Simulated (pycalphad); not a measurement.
All values are pycalphad results on the COST 507 light-alloy database (1999) (1 atm), not direct measurements. The data set is of 1999 and partly superseded. Phase fractions are per mole of atoms. Diffusion is slow at the low end, where real alloys seldom reach equilibrium.

Question: Give the equilibrium state of Al-0.35Mn-1.02Mg (at.%) at 450 K.

Answer: 
```
T = 450.00 K, P = 101325 Pa, N = 1 mol of atoms
G = -14085 J/mol, H = 3517 J/mol, S = 39.12 J/(mol K)  (SER reference)
chemical potentials (J/mol): Al -13610, Mn -115933, Mg -25143
phase             fraction      x(Al)      x(Mn)      x(Mg)
FCC_A1              0.9545     0.9893   3.89e-07     0.0107
AL12MN              0.0455     0.9231     0.0769       none
```

Question: Give the equilibrium state of Al-0.35Mn-1.02Mg (at.%) at 925 K.

Answer: FCC_A1, fraction 0.545, with 0.30 Mn, 0.52 Mg at.%; LIQUID, fraction 0.455, with 0.40 Mn, 1.6 Mg at.%.

Database names, with the compositions (at.%) that they take in these runs: AL12MN: Al 92 Mn 8. FCC_A1 is fcc. An entry "none" or "no" means that the model of the phase leaves that element out.
